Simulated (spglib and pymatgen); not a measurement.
```
CELL_PARAMETERS angstrom
      7.05402     0.00000     0.00000
      0.00000     3.57786     0.00000
      0.00000     0.00000     9.96492
ATOMIC_POSITIONS crystal
  Y  0.50978 0.50000 0.19853
  Y  0.49022 0.50000 0.80147
  Y  0.99022 0.50000 0.19853
  Y  0.00978 0.50000 0.80147
  Y  0.75000 0.00000 0.45715
  Y  0.25000 0.00000 0.54285
  Al 0.75000 0.00000 0.00649
  Al 0.25000 0.00000 0.99351
  C  0.50860 0.50000 0.56586
  C  0.49140 0.50000 0.43414
  C  0.99140 0.50000 0.56586
  C  0.00860 0.50000 0.43414
  C  0.75000 0.00000 0.20798
  C  0.25000 0.00000 0.79202
```

Problem. Reduce this cell to its standard setting and name the space group.

Solution. Orthorhombic, point group mmm, Pearson symbol oP14; the primitive cell holds 14 atoms. Sites, in one of the equivalent choices of origin:

Space group Pmma (No. 51); a = 7.0540 Å, b = 3.5779 Å, c = 9.9649 Å, α = β = γ = 90.00°

| atom | site | symmetry | x | y | z |
|---|---|---|---|---|---|
| Y | 4j | .m. | 0.5098 | 0.5000 | 0.1985 |
| Y | 2e | mm2 | 0.2500 | 0.0000 | 0.5428 |
| Al | 2e | mm2 | 0.7500 | 0.0000 | 0.0065 |
| C | 4j | .m. | 0.0086 | 0.5000 | 0.4341 |
| C | 2e | mm2 | 0.7500 | 0.0000 | 0.2080 |

The structure is the DFT-relaxed one (GGA, GGA+U or r2SCAN) of Materials Project entry mp-1103810. Analysis: spglib and pymatgen, 0.01 Å.
